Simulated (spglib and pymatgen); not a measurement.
Te2O3F2: one structure

Here is the system:

```xyz
14
Lattice="5.1456 0.0000 0.0000 -0.2921 6.2438 0.0000 -2.3797 -1.1331 6.3586" Properties=species:S:1:pos:R:3 pbc="T T T"
Te     2.3894     5.3981     1.3491
Te     0.0844    -0.2874     5.0095
Te     2.5086     2.4126     4.8172
Te    -0.0348     2.6981     1.5414
O      4.2078     3.9772     0.4349
O     -1.7339     1.1334     5.9238
O      1.5886     3.6156     1.8506
O      0.8852     1.4951     4.5080
O      3.0866     1.0627     0.4173
O     -0.6128     4.0480     5.9413
F      1.4838     5.1575     4.5022
F      0.9901    -0.0468     1.8564
F     -0.8026     3.8323     3.0064
F      3.2764     1.2784     3.3522
```

### Question
What is the symmetry of this crystal? Give space group, standard cell and sites.

### Answer
Triclinic, point group -1, Pearson symbol aP14; the primitive cell holds 14 atoms. Sites, in one of the equivalent choices of origin:

Space group P-1 (No. 2); a = 5.1456 Å, b = 6.2506 Å, c = 6.8833 Å, α = 98.53°, β = 110.23°, γ = 92.68°

| atom | site | symmetry | x | y | z |
|---|---|---|---|---|---|
| Te | 2i | 1 | 0.3863 | 0.0969 | 0.7878 |
| Te | 2i | 1 | 0.1324 | 0.4761 | 0.2424 |
| O | 2i | 1 | 0.1138 | 0.3506 | 0.9316 |
| O | 2i | 1 | 0.4792 | 0.6319 | 0.2910 |
| O | 2i | 1 | 0.6405 | 0.1821 | 0.0656 |
| F | 2i | 1 | 0.3300 | 0.0455 | 0.2920 |
| F | 2i | 1 | 0.1024 | 0.6996 | 0.4728 |

Structure: Materials Project mp-29185, relaxed with DFT. Worked out with spglib and pymatgen to 0.01 Å.
